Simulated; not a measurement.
**What AlSi2 (built on the sites of a database entry of ScSi2) distorts into**

Aim: this structure of AlSi2 (built on the sites of a database entry of ScSi2) is to be tested for unstable modes, and one is followed downhill.

Program: an electronic-structure code. Level of theory: DFT RPBE, scalar-relativistic, plane waves, PAW. Results are calculated unless marked as measured.

The structure was built from a prototype and need not be the compound's stable phase.

## 1. The starting structure

The structure is hexagonal, space group P6/mmm (No. 191). The conventional cell has a = 4.464 Å, b = 4.464 Å, c = 2.679 Å, α = 90.00°, β = 90.00°, γ = 120.00°. Al has 2 Al at 2.68 Å and 12 Si at 2.90 Å nearest. Si has 5 Si at 2.58 to 2.68 Å and 6 Al at 2.90 Å nearest. Farther neighbours are not listed.

## 2. The dispersion

The cell comes from relaxations at this level that are not shown. Stability and thermal properties need the whole zone. Linear response on a 2×2×4 q mesh gives force constants as far as a supercell of that size would.

input.yaml reads:

```yaml
crystal:
  lattice:
    - [4.4636803247, 0.0, 0.0]
    - [-2.2318401624, 3.8656605556, 0.0]
    - [0.0, 0.0, 2.6789809024]
  atoms:
    - { symbol: Al, position: [0.0, 0.0, 0.0] }
    - { symbol: Si, position: [0.3333333333, 0.6666666667, 0.5] }
    - { symbol: Si, position: [0.6666666667, 0.3333333333, 0.5] }
kpoints:
  mp_grid: { grid: [12, 12, 12] }
hamiltonian:
  xc: rpbe
scf:
  occupations: { method: methfessel_paxton, width: 0.15 }
output:
  eigenvalues: true
phonons:
  method: dfpt
  qmesh: [2, 2, 4]
  temperatures: { t_max: 1000, t_step: 50 }
  qpath:
    path:
      - [[0.0, 0.0, 0.0], [0.5, 0.0, 0.0], [0.33333333, 0.33333333, 0.0], [0.0, 0.0, 0.0], [0.0, 0.0, 0.5], [0.5, 0.0, 0.5], [0.33333333, 0.33333333, 0.5], [0.0, 0.0, 0.5]]
      - [[0.5, 0.0, 0.5], [0.5, 0.0, 0.0]]
      - [[0.33333333, 0.33333333, 0.5], [0.33333333, 0.33333333, 0.0]]
    npoints: 10
```

The run is started by

```console
$ dft run input.yaml --threads 4 --pin off --max-ram 7168MiB --backend cpu --events-out ev --progress --plain --runs-dir out
```

Numbers of over 12 decimals in the logs are rounded to 6 here.

Log:

```text
Engine: dft, aarch64-unknown-linux-gnu
Pseudopotentials: kind: paw
Pseudopotential: Al, paw, valence charge 3, recommended cutoff 420 eV (normal), Al.paw
Pseudopotential: Si, paw, valence charge 4, recommended cutoff 420 eV (normal), Si.paw
Functional definition: RPBE
  parameter kappa = 0.804
  parameter beta = 0.066725
  exchange = rpbe_x(kappa = kappa, mu = beta*pi^2/3)
  correlation = pbe_c(beta = beta)
Crystal: 3 atoms, lattice volume = 46.226 Å³
Basis set: ecut = 420 eV, 927 PW (Γ), exchange–correlation on 60×60×36 points (8 copies of the dense FFT grid, shifted against one another)
Bands: 10, of which v1, the nominal top of the filled ones, is band 6 counted from 1 (5 counted from 0)
Symmetry: 24 space group operations
k-points: 133 of 1728
Non-local potential: Al, projectors of the file, l = 0: 2, l = 1: 2, l = 2: 1
Non-local potential: Si, projectors of the file, l = 0: 2, l = 1: 2, l = 2: 2
PAW form: soft (Blöchl's): semilocal exchange-correlation on the pseudo side does not see the compensation charge
PAW frozen core: Al, regenerated for the run's functional, and the local potential with it (the file was generated under x = pbe(κ = 0.804, μ = 0.219515), c = pbe(β = 0.066725))
PAW frozen core: Si, regenerated for the run's functional, and the local potential with it (the file was generated under x = pbe(κ = 0.804, μ = 0.219515), c = pbe(β = 0.066725))
PAW one-centre angular grid: Al, 110 points (default); XC on 64 Gauss nodes
PAW one-centre angular grid: Si, 110 points (default); XC on 64 Gauss nodes
Initial density: superposition of atomic densities (neutral atoms: chi_scale 0, normalization atom), corrected by the library's trained network
Initial wavefunctions: pseudopotential atomic-orbital guess
Functional: x = rpbe, c = pbe(β = 0.066725)
SCF iter   1: F=—  HF=-1817.364057 eV  |F-HF|=—  |Δ(HF+E_count)|=         —  Δρ=3.29e-3  dr2=6.13e-3  ethr=1.77e-3  ⟨swp⟩=5.3  Hψ=9442  notcnv=0
preconditioner: auto → none  [metal: Δε(μ)=0.062 eV  Ē_g=8.815 eV  σ=0.150 eV  W_gap=0.33  n_scr=6 (ndim 8)  ℏωp=18.1 eV  f_vac=0.000  D(μ)=1.17/eV (n_scr^D=6)  sad-step TF]
SCF iter   2: F=—  HF=-1817.363473 eV  |F-HF|=—  |Δ(HF+E_count)|=   5.85e-4  S|Δr|=    0.00e0  Δρ=1.99e-3  dr2=2.25e-3  ethr=5.57e-5  ⟨swp⟩=1.0  Hψ=2394  notcnv=0
SCF iter   3: F=—  HF=-1817.362957 eV  |F-HF|=—  |Δ(HF+E_count)|=   5.16e-4  S|Δr|=    0.00e0  Δρ=1.05e-4  dr2=9.95e-6  ethr=2.05e-5  ⟨swp⟩=2.2  Hψ=1950  notcnv=0
SCF iter   4: F=—  HF=-1817.362953 eV  |F-HF|=—  |Δ(HF+E_count)|=   3.52e-6  S|Δr|=    0.00e0  Δρ=5.54e-5  dr2=3.85e-6  ethr=9.05e-8  ⟨swp⟩=2.0  Hψ=1995  notcnv=0
SCF iter   5: F=—  HF=-1817.362951 eV  |F-HF|=—  |Δ(HF+E_count)|=   1.88e-6  S|Δr|=    0.00e0  Δρ=6.67e-6  dr2=2.87e-8  ethr=3.50e-8  ⟨swp⟩=2.5  Hψ=1931  notcnv=0
SCF iter   6: F=—  HF=-1817.362952 eV  |F-HF|=—  |Δ(HF+E_count)|=   6.14e-7  S|Δr|=    0.00e0  Δρ=1.54e-6  dr2=8.05e-10  ethr=2.61e-10  ⟨swp⟩=2.3  Hψ=2003  notcnv=0
SCF iter   7: F=—  HF=-1817.362952 eV  |F-HF|=—  |Δ(HF+E_count)|=  7.57e-11  S|Δr|=    0.00e0  Δρ=1.98e-7  dr2=1.41e-11  ethr=7.32e-12  ⟨swp⟩=2.1  Hψ=1973  notcnv=0
SCF iter   8: F=-1817.362952 eV  HF=-1817.362952 eV  |F-HF|=2.27e-13  |Δ(HF+E_count)|=  2.27e-13  S|Δr|=    0.00e0  Δρ=1.14e-8  dr2=4.03e-14  ethr=1.00e-12  ⟨swp⟩=5.8  Hψ=5286  notcnv=0
SCF 1 converged in 8 iterations: F = -1817.362952 eV  dr2 = 4.03e-14
  greatest PAW one-centre occupation: 0.657 electrons in one spin orbital (limit 2), on the Si atom at site 2 (counted from 0), in its partial waves of l = 0
phonons: the bands overlap, so this run is a metal and interpolates without the dipole-dipole term. If the crystal is really an insulator or semiconductor, its LO-TO splitting is missing
NSCF: frozen V_eff on 133 k-points
NSCF: frozen V_eff on 301 k-points
DFPT response loops at q = (0, 0, 0) (fractional): preconditioner auto → Kerker (q_TF=auto, 2.148 Å⁻¹) (partly filled bands, converged f_vac=0.000); β = 1.00, the filter's whole step (`scf.mixing.beta` (0.50) is not read by the response loops under this deck's `scf.mixing.preconditioner`; to damp them name `kerker` or `kerker_dos`, under which they read `scf.mixing.beta`, and type it under 1.00, their step now; both keys bind the ground state too); Broyden in place of MSR1
NSCF: frozen V_eff on 1032 k-points
DFPT response loops at q = (0, 0, 0.25) (fractional): mixed as the last ones told, above
NSCF: frozen V_eff on 602 k-points
DFPT response loops at q = (0, 0, -0.5) (fractional): mixed as the last ones told, above
NSCF: frozen V_eff on 602 k-points
DFPT response loops at q = (0, -0.5, 0) (fractional): mixed as the last ones told, above
NSCF: frozen V_eff on 1032 k-points
DFPT response loops at q = (0, -0.5, 0.25) (fractional): mixed as the last ones told, above
NSCF: frozen V_eff on 602 k-points
DFPT response loops at q = (0, -0.5, -0.5) (fractional): mixed as the last ones told, above
SCF converged after 8 iterations
Stability not checked: this state was not tested for a lower state beside it, because cold or Methfessel-Paxton smearing, or corrected tetrahedra, fill the levels in a way that the test cannot read (fill_not_monotonic; see scf.lower_state_search)
Free energy (F): -1817.362952 eV
Harris-Foulkes:  -1817.362952 eV  (|F-HF|=2.27e-13)
Internal energy: -1817.363403 eV  (E = F + TS)
E sigma→0 (E₀):  -1817.363065 eV
Entropy (-TS):   0.000451 eV (0.150 meV/atom)
Fermi energy:    9.525902 eV
--- Per-component energies (eV) ---
  E_band       = 47.150331
  E_kinetic    = 103.775340
  E_local      = 5.753627  (includes V_loc(G=0)·N_el)
  E_nonlocal   = 59.430685
  E_hartree    = 4.308200
  E_xc         = -151.486453
  E_vxc        = -123.644849  (∫ρ·V_xc dr)
  E_paw        = -1500.367289  (= ΣΔE_a)
  E_vpaw       = -6.780885  (= ΣTr[D̂ρ^β])
  E_aug_tail   = 0.000012  (compensation charges beyond the density's cutoff)
  E_ewald      = -338.712299
  E_core_change = -0.065228  (= ΣΔE_core)
  E_smearing   = 0.000451  (= −TS)
  E_closure    = 0.000000  (closes the sum)
  Σ components = -1817.362952   (vs F -1817.362952, Δ=0.00e0)
--- Band table (eV; the first three rows and the last of 133) ---
  k-point 0: bands = ["-3.7259", "4.7662", "5.4248", "5.4248", "6.5311", "6.5311", "7.1739", "14.9272", "16.6095", "20.7562"]
  k-point 1: bands = ["-3.5869", "4.9029", "5.5500", "5.5500", "6.6626", "6.6626", "7.3071", "12.7199", "18.9864", "19.5219"]
  k-point 2: bands = ["-3.1713", "5.3112", "5.9219", "5.9219", "7.0563", "7.0563", "7.6920", "10.0634", "17.3895", "19.3272"]
  k-point 132: bands = ["3.2272", "3.2272", "4.5364", "4.8227", "4.8227", "6.8897", "11.9762", "13.3814", "13.3814", "14.1829"]
--- Phonons (Γ-DFPT): 4 representative perturbations + reference (Σ response iterations 12) ---
  ASR residual: 1.981e-4 → 0.000e0 eV/Å²; symmetrization residual: 1.487e-7 eV/Å²
  ASR residual per site (eV/Å²): 1.98e-4 4.02e-6 4.02e-6
  Γ frequencies (cm⁻¹): 0.00 0.00 0.00 46.76 142.27 187.93 187.93 279.87 279.87
--- Phonons (arbitrary-q DFPT): 6 irreducible q on the 2×2×4 mesh ---
  q = [0.0000, 0.0000, 0.0000] (star 1, of the zone-centre solve; hermiticity 6.41e-8, symmetrization 3.56e-11): -0.00 0.00 0.00 46.76 142.27 187.93 187.93 279.87 279.87
  q = [0.0000, 0.0000, 0.2500] (star 2, 4 solved perturbations in 1488 linear systems a pass and spin channel, the states on 516 of 1728 k-point pairs; hermiticity 5.34e-8, symmetrization 3.87e-11): 53.45 53.45 163.47 195.66 196.06 196.06 256.38 270.33 270.33
  q = [0.0000, 0.0000, -0.5000] (star 1, 4 solved perturbations in 868 linear systems a pass and spin channel, the states on 301 of 1728 k-point pairs; hermiticity 3.03e-11, symmetrization 1.52e-11): -141.60 82.04 82.04 171.47 171.47 227.79 275.21 275.21 364.72
  q = [0.0000, -0.5000, 0.0000] (star 3, 6 solved perturbations on 301 of 1728 k-point pairs; hermiticity 4.30e-8, symmetrization 8.54e-11): -35.43 60.75 66.91 98.83 117.80 127.42 206.48 231.34 288.02
  q = [0.0000, -0.5000, 0.2500] (star 6, 6 solved perturbations on 516 of 1728 k-point pairs; hermiticity 4.13e-8, symmetrization 3.78e-11): 72.73 103.28 119.22 123.52 168.64 205.85 226.45 271.79 272.60
  q = [0.0000, -0.5000, -0.5000] (star 3, 6 solved perturbations on 301 of 1728 k-point pairs; hermiticity 2.81e-8, symmetrization 1.39e-11): -56.20 91.04 143.90 147.28 148.96 159.62 223.87 250.42 371.14
  sum rule: each row above includes the acoustic sum rule's correction from the zone centre's row sums; it moved no ω² by more than (1.41 cm⁻¹)²
  mesh force constants: q→R imaginary residual 7.69e-18; ASR residual 1.981e-4 → 0.000e0 eV/Å²; symmetrization residual 2.220e-15 eV/Å²
  interpolated dispersion: 93 rows × 9 modes
  density of states and harmonic sums: on the 16×16×24 q-mesh, interpolated from the force constants of a 2×2×4 supercell (no non-analytic term)
  largest difference from the sums on the solved wave vectors: F 1.05e-1 eV, S 1.40e-4 and C_V 3.56e-5 eV/K
  zero-point energy: 0.092445 eV/cell   skipped modes (ω ≤ 0): 112, of them read as no rigid motion or as one in doubt: 109 (2.176e-1 modes/cell left out, lowest -141.60 cm⁻¹)   left out of the sums: 2.42e-2 of the cell's modes: C_V's classical limit lies that fraction below 3 k_B per atom; for a crystal, a wire or a layer, F and S can be off by more, and a phonons.interpolated_qmesh denser along its periods is the remedy for the sampling
```

It took 90 s on 4 threads of Arm Neoverse V1, shared host; peak memory 0.84 GiB; 5.8 min of CPU time.

This step gave:

```yaml
volume_per_atom: 15.41 Å³
gap_on_the_k_mesh: 0 eV
sum_rule_residual_before_enforcement: 1.98e-4 eV/Å²
lowest_frequency_on_the_path: -141.6 cm⁻¹
point_group: 6/mmm
highest_frequency_on_the_path_or_at_a_solved_wavevector: 373.9 cm⁻¹
highest_optical_mode_at_the_zone_centre_no_lo_to_term: 279.9 cm⁻¹
lowest_optical_zone_centre_mode: 46.76 cm⁻¹
lowest_mode_on_the_q_mesh_acoustic_modes_at_gamma_apart: -141.6 cm⁻¹
```

Frequencies (cm⁻¹) solved at each irreducible wavevector; negative means imaginary. Frequencies by wavevector, by row:

| q in reciprocal lattice units | star | mode 1 | mode 2 | mode 3 | mode 4 | mode 5 | mode 6 | mode 7 | mode 8 | mode 9 |
| --- | --- | --- | --- | --- | --- | --- | --- | --- | --- | --- |
| 0 0 0 | 1 | 0 | 0 | 0 | 46.8 | 142.3 | 187.9 | 187.9 | 279.9 | 279.9 |
| 0 0 0.25 | 2 | 53.5 | 53.5 | 163.5 | 195.7 | 196.1 | 196.1 | 256.4 | 270.3 | 270.3 |
| 0 0 -0.5 | 1 | -141.6 | 82 | 82 | 171.5 | 171.5 | 227.8 | 275.2 | 275.2 | 364.7 |
| 0 -0.5 0 | 3 | -35.4 | 60.8 | 66.9 | 98.8 | 117.8 | 127.4 | 206.5 | 231.3 | 288 |
| 0 -0.5 0.25 | 6 | 72.7 | 103.3 | 119.2 | 123.5 | 168.6 | 205.8 | 226.4 | 271.8 | 272.6 |
| 0 -0.5 -0.5 | 3 | -56.2 | 91 | 143.9 | 147.3 | 149 | 159.6 | 223.9 | 250.4 | 371.1 |

Interpolated from a 2×2×4 q mesh, rough between the solved points. Phonon branches along the path, in cm⁻¹:

| point | branch 1 | branch 2 | branch 3 | branch 4 | branch 5 | branch 6 | branch 7 | branch 8 | branch 9 |
| --- | --- | --- | --- | --- | --- | --- | --- | --- | --- |
| Γ | 0 | 0 | 0 | 47 | 142 | 188 | 188 | 280 | 280 |
| halfway | -23 | 41 | 74 | 121 | 137 | 145 | 154 | 268 | 286 |
| M | -35 | 61 | 67 | 99 | 118 | 127 | 206 | 231 | 288 |
| halfway | -30 | -20 | 83 | 103 | 107 | 123 | 215 | 236 | 282 |
| K | -54 | -25 | 92 | 92 | 113 | 113 | 232 | 232 | 275 |
| halfway | -25 | 37 | 80 | 130 | 134 | 137 | 149 | 266 | 284 |
| Γ | 0 | 0 | 0 | 47 | 142 | 188 | 188 | 280 | 280 |
| halfway | 54 | 54 | 164 | 196 | 196 | 196 | 256 | 270 | 270 |
| A | -142 | 82 | 82 | 172 | 172 | 228 | 275 | 275 | 365 |
| halfway | -55 | 72 | 87 | 139 | 158 | 231 | 235 | 263 | 368 |
| L | -56 | 91 | 144 | 147 | 149 | 160 | 224 | 250 | 371 |
| halfway | -45 | 67 | 126 | 159 | 162 | 178 | 220 | 232 | 373 |
| H | 21 | 21 | 114 | 176 | 176 | 201 | 205 | 205 | 374 |
| halfway | 21 | 43 | 110 | 136 | 150 | 229 | 230 | 254 | 369 |
| A | -142 | 82 | 82 | 172 | 172 | 228 | 275 | 275 | 365 |
| jump to L | -56 | 91 | 144 | 147 | 149 | 160 | 224 | 250 | 371 |
| halfway | 73 | 103 | 119 | 124 | 169 | 206 | 226 | 272 | 273 |
| M | -35 | 61 | 67 | 99 | 118 | 127 | 206 | 231 | 288 |
| jump to H | 21 | 21 | 114 | 176 | 176 | 201 | 205 | 205 | 374 |
| halfway | 71 | 81 | 81 | 163 | 163 | 220 | 233 | 233 | 287 |
| K | -54 | -25 | 92 | 92 | 113 | 113 | 232 | 232 | 275 |

The phonon branches as a text plot (rows in cm⁻¹):

```
    363 |                       *******************      **
    342 |                      *                           *
    320 |                     *
    299 |                    *                     *
    277 |**************************           ***   *****   *****
    256 |   **     ***      *     *****      *** ***
    234 |     *****             *********   *************  ******
    213 |     *** **          **    *  ******      **********
    191 |*   *          ********     *  ****         *       *
    170 | **        * **  ****  ***   ******  *********  **** *
    148 |****        *****        ******   ****  **   **     **
    127 |   **********    *         ** ** ****     **** *      **
    105 |  *  ******       *  *     *    *   *     *********   *
     84 | * ** **** ***         ********      *****  ***    *****
     62 | ** **       ** ** ****  **    *     *    ** ***  **
     41 |* **  *    **  ****             *****           **  *  *
     19 |**           ** *                  **                *
     -2 |**           ***                *
    -23 |  ***  ******                    **      *
    -45 |     ** ***           *   *** **        *      *      **
    -66 |                             *
    -88 |
   -109 |                         *           *
   -131 |                       **             **
         Γ    M   K     Γ       A     L  H     A|L     M|H      K
```

Symmetry leaves 6 wavevectors to solve. The lowest mode among them, the acoustic zeros apart, lies at q = (0, 0, -0.5) and is imaginary, 141.6i cm⁻¹, so the energy falls along it.

## 3. The mode frozen in, largest atomic shift 0 Å

The mode followed lies at q = (0, -0.5, -0.5) with frequency 56.2i cm⁻¹, one of the unstable modes though not the softest. At small amplitude the distorted cell has space group no. 74 by a symmetry search on the positions. The undistorted cell that holds it gives the zero of energy on the same k mesh.

System of this step: AlSi2 (built on the sites of a database entry of ScSi2). The structure is hexagonal, space group P6/mmm (No. 191). The conventional cell has a = 4.464 Å, b = 4.464 Å, c = 2.679 Å, α = 90.00°, β = 90.00°, γ = 120.00°. Nearest to Al lie 2 Al at 2.68 Å and 12 Si at 2.90 Å. Nearest to Si lie 5 Si at 2.58 to 2.68 Å and 6 Al at 2.90 Å. Farther neighbours are not listed.

input.yaml reads:

```yaml
crystal:
  lattice:
    - [-4.4636803247, 0.0, 0.0]
    - [-2.2318401624, -3.8656605556, -2.6789809024]
    - [-2.2318401624, -3.8656605556, 2.6789809024]
  atoms:
    - { symbol: Al, position: [0.0, 0.0, 0.0] }
    - { symbol: Al, position: [0.0, 0.5, 0.5] }
    - { symbol: Si, position: [0.3333333333, 0.9166666667, 0.4166666667] }
    - { symbol: Si, position: [0.3333333333, 0.4166666667, 0.9166666667] }
    - { symbol: Si, position: [0.6666666667, 0.0833333333, 0.5833333333] }
    - { symbol: Si, position: [0.6666666667, 0.5833333333, 0.0833333333] }
kpoints:
  mp_grid: { grid: [8, 8, 8] }
hamiltonian:
  xc: rpbe
scf:
  occupations: { method: methfessel_paxton, width: 0.15 }
output:
  forces: true
  stress: true
  eigenvalues: true
```

Log:

```text
[...]
Crystal: 6 atoms, lattice volume = 92.452 Å³
Basis set: ecut = 420 eV, 1823 PW (Γ), exchange–correlation on 60×72×72 points (8 copies of the dense FFT grid, shifted against one another)
Bands: 17, of which v1, the nominal top of the filled ones, is band 11 counted from 1 (10 counted from 0)
Symmetry: 16 space group operations
[...]
k-points: 95 of 512
[...]
k-point 0: bands = [... 7 lower, 5.4206, 6.5335, 6.5342, 7.1557, 7.1816, 8.0900, 9.3001, 10.0226, ... 2 higher]
  k-point 1: bands = [... 7 lower, 5.9717, 6.4606, 6.8271, 6.8882, 7.5023, 7.9076, 10.1124, 10.5570, ... 2 higher]
  k-point 2: bands = [... 7 lower, 6.2246, 6.5970, 7.2715, 7.6918, 7.9278, 9.1820, 11.4313, 11.4967, ... 2 higher]
  k-point 94: bands = [... 7 lower, 4.9617, 9.2420, 9.2420, 10.1886, 10.1886, 13.3185, 13.3185, 13.7212, ... 2 higher]
[key lines of the parts left out:]
SCF converged after 5 iterations
Free energy (F): -3634.731476 eV
Fermi energy:    9.558637 eV
P = ⅓ Tr σ = 0.0518 GPa (0.518 kbar)
```

It took 2.4 s on 4 threads; peak memory 0.43 GiB; 9 s of CPU time.

Numbers from this step:

```
pressure                         : 0.05177 GPa
energy from the undistorted cell : 0 meV/atom
```

The run ends at a pressure of 0.05 GPa, with forces up to 0.0066 eV/Å.

## 4. The mode frozen in, largest atomic shift 0.14 Å

The atoms are moved along the unstable eigenvector, the largest shift by 0.14 Å, with the cell fixed.

input.yaml, the sections that differ from step 3:

```yaml
crystal:
  lattice:
    - [-4.4636803247, 0.0, 0.0]
    - [-2.2318401624, -3.8656605556, -2.6789809024]
    - [-2.2318401624, -3.8656605556, 2.6789809024]
  atoms:
    - { symbol: Al, position: [-0.01810816, 0.01810816, 0.01810816] }
    - { symbol: Al, position: [0.01810816, 0.48189184, 0.48189184] }
    - { symbol: Si, position: [0.3333333333, 0.9068640038, 0.4264693296] }
    - { symbol: Si, position: [0.3333333333, 0.4264693296, 0.9068640038] }
    - { symbol: Si, position: [0.6666666667, 0.0735306704, 0.5931359962] }
    - { symbol: Si, position: [0.6666666667, 0.5931359962, 0.0735306704] }
# kpoints, hamiltonian, scf, output: as in step 3
```

Log:

```text
[...]
Crystal: 6 atoms, lattice volume = 92.452 Å³
Basis set: ecut = 420 eV, 1823 PW (Γ), exchange–correlation on 60×72×72 points (8 copies of the dense FFT grid, shifted against one another)
Bands: 17, of which v1, the nominal top of the filled ones, is band 11 counted from 1 (10 counted from 0)
Symmetry: 8 space group operations
[...]
k-points: 95 of 512
[...]
k-point 0: bands = [... 7 lower, 5.4105, 6.5406, 6.5617, 7.1577, 7.2076, 8.0955, 9.2972, 10.0074, ... 2 higher]
  k-point 1: bands = [... 7 lower, 6.0137, 6.4835, 6.8256, 6.9088, 7.5065, 7.9235, 10.1103, 10.5443, ... 2 higher]
  k-point 2: bands = [... 7 lower, 6.2221, 6.5879, 7.2879, 7.7040, 7.9249, 9.1912, 11.4324, 11.4946, ... 2 higher]
  k-point 94: bands = [... 7 lower, 4.9700, 9.1734, 9.1734, 10.2242, 10.2242, 13.3146, 13.3146, 13.6185, ... 2 higher]
[key lines of the parts left out:]
SCF converged after 5 iterations
Free energy (F): -3634.735993 eV
Fermi energy:    9.557849 eV
P = ⅓ Tr σ = 0.3504 GPa (3.504 kbar)
```

Elapsed: 2.5 s, on 4 threads; peak memory 0.44 GiB; 9.3 s of CPU time.

This step gave:

```
pressure                         : 0.3504 GPa
energy from the undistorted cell : -0.736 meV/atom
```

The energy, extrapolated to zero smearing, is -0.74 meV/atom against the undistorted cell.

The run ends at a pressure of 0.35 GPa, with forces up to 0.059 eV/Å.

## 5. Energy along the mode, all amplitudes (two of the runs are shown above)

An imaginary frequency means negative curvature, so the energy should fall and then rise again as anharmonic terms take over.

Numbers from this step:

- depth at the lowest point sampled: 0.736 meV/atom
- largest atomic shift at that point: 0.14 Å

Energy from the parent against largest atomic shift:

| largest atomic shift (Å) | energy from the parent (meV/atom) |
| --- | --- |
| 0.000 | 0 |
| 0.040 | -0.079 |
| 0.080 | -0.3 |
| 0.140 | -0.736 |
| 0.220 | -0.505 |
| 0.320 | 4.70 |

Displacement at unit largest shift by atom:

| atom | x (Å) | y (Å) | z (Å) | size |
| --- | --- | --- | --- | --- |
| Al1 | 0.00 | -1.00 | 0.00 | 1.00 |
| Al2 | 0.00 | 1.00 | 0.00 | 1.00 |
| Si3 | 0.00 | 0.00 | 0.38 | 0.38 |
| Si4 | 0.00 | 0.00 | -0.38 | 0.38 |
| Si5 | 0.00 | 0.00 | 0.38 | 0.38 |
| Si6 | 0.00 | 0.00 | -0.38 | 0.38 |

The lowest of the steps tried is at 0.14 Å, 0.736 meV/atom below the parent; the bottom of the well need not coincide with a step.

(Part 1 of 3 ends here.)

[Logs are printed without paths, hosts, clocks, repeated set-up lines and the standing remarks that a program may print on its own settings, such as how far it seeks lower states.]

[Hosts, paths, dates, database ids (printed as entryN), source tags and the programs' standing remarks are cut or masked in the printed files.]
